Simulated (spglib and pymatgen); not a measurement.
Simulated powder pattern, Cu Kα1, λ = 1.54056 Å (kinematic, ideal powder, no thermal factors, no anomalous dispersion; the 14 strongest lines at most, above 1 %, up to 2θ = 90°):

```json
[
 {"2θ (°)": "28.82", "I/Imax (%)": "17"},
 {"2θ (°)": "32.64", "I/Imax (%)": "63"},
 {"2θ (°)": "33.54", "I/Imax (%)": "100"},
 {"2θ (°)": "41.21", "I/Imax (%)": "57"},
 {"2θ (°)": "45.13", "I/Imax (%)": "8.3"},
 {"2θ (°)": "47.82", "I/Imax (%)": "29"},
 {"2θ (°)": "53.54", "I/Imax (%)": "31"},
 {"2θ (°)": "59.70", "I/Imax (%)": "19"},
 {"2θ (°)": "60.52", "I/Imax (%)": "12"},
 {"2θ (°)": "64.93", "I/Imax (%)": "23"},
 {"2θ (°)": "69.72", "I/Imax (%)": "6.8"},
 {"2θ (°)": "70.25", "I/Imax (%)": "23"},
 {"2θ (°)": "84.33", "I/Imax (%)": "8.1"},
 {"2θ (°)": "86.01", "I/Imax (%)": "12"}
]
```

Problem. Pick the candidate that matches the pattern.
(A) EuGa4, I4/mmm (No. 139), a = b = 4.3772 Å, c = 10.5476 Å, α = β = γ = 90.00°
(B) GaS, R-3m, hexagonal axes (No. 166), a = b = 3.6036 Å, c = 23.9679 Å, α = β = 90.00°, γ = 120.00°
(C) EuGa, P-1 (No. 2), a = 5.7914 Å, b = 6.2360 Å, c = 6.4786 Å, α = 67.33°, β = 79.01°, γ = 83.70°
(D) Eu3Ga8, Immm (No. 71), a = 4.4147 Å, b = 4.5379 Å, c = 25.6230 Å, α = β = γ = 90.00°

Solution. A, EuGa4, I4/mmm (No. 139), a = b = 4.3772 Å, c = 10.5476 Å, α = β = γ = 90.00°

Other candidates: Eu3Ga8, DFT-relaxed, Materials Project mp-1102706; EuGa, DFT-relaxed, Materials Project mp-1079244; GaS, DFT-relaxed, Materials Project mp-9889.

Coordinates from mp-21884 of the Materials Project (computed, not measured). (spglib and pymatgen; tolerance 0.01 Å.)
